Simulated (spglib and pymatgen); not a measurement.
## Rb$_{2}$MnS$_{2}$ in Ibam

```cif
data_Mn4Rb8S8
_chemical_formula_sum 'Rb8 Mn4 S8'
_space_group_name_H-M_alt 'Ibam'
_space_group_IT_number 72
_space_group_name_Hall '-I 2 2c'
_cell_length_a 7.08974
_cell_length_b 13.24687
_cell_length_c 6.38960
_cell_angle_alpha 90.000
_cell_angle_beta 90.000
_cell_angle_gamma 90.000
loop_
_space_group_symop_operation_xyz
  'x, y, z'
  '-x, -y, -z'
  '-x, -y, z'
  'x, y, -z'
  'x, -y, -z+1/2'
  '-x, y, z+1/2'
  '-x, y, -z+1/2'
  'x, -y, z+1/2'
  'x+1/2, y+1/2, z+1/2'
  '-x+1/2, -y+1/2, -z+1/2'
  '-x+1/2, -y+1/2, z+1/2'
  'x+1/2, y+1/2, -z+1/2'
  'x+1/2, -y+1/2, -z'
  '-x+1/2, y+1/2, z'
  '-x+1/2, y+1/2, -z'
  'x+1/2, -y+1/2, z'
loop_
_atom_site_label
_atom_site_type_symbol
_atom_site_symmetry_multiplicity
_atom_site_Wyckoff_symbol
_atom_site_fract_x
_atom_site_fract_y
_atom_site_fract_z
_atom_site_occupancy
Rb1 Rb 8 j 0.33922 0.14792 0.00000 1
Mn1 Mn 4 a 0.00000 0.00000 0.25000 1
S1 S 8 j 0.31522 0.40054 0.00000 1
```

Problem. Do the factor-group analysis of the Γ-point phonons.

Solution. Point group mmm, 10 atoms in the primitive cell, 30 modes. Γ = 4Ag + 5B1g + 3B2g + 3B3g + 2Au + 3B1u + 5B2u + 5B3u. Acoustic: B1u + B2u + B3u. IR active: 2B1u + 4B2u + 4B3u. Raman active: 4Ag + 5B1g + 3B2g + 3B3g. Silent: 2Au. (Labels as in phonopy's character tables, standard setting.)

Problem. Can this crystal be polar, piezoelectric or chiral, and how many independent tensor components has it?

Solution. 
| Quantity | Value |
|---|---|
| Point group | mmm |
| Centre of inversion | yes |
| Chiral (Sohncke) group | no |
| Spontaneous polarisation | forbidden |
| Dielectric tensor | 3 independent; non-zero ε11, ε22, ε33 |
| Piezoelectric tensor | all zero |
| Elastic tensor | 9 independent; non-zero C11, C12, C13, C22, C23, C33, C44, C55, C66 |

(Cartesian frame: a along x, b in the xy plane; Voigt indices.)

Coordinates from mp-8714 of the Materials Project (computed, not measured). Analysis: spglib and pymatgen, 0.01 Å.
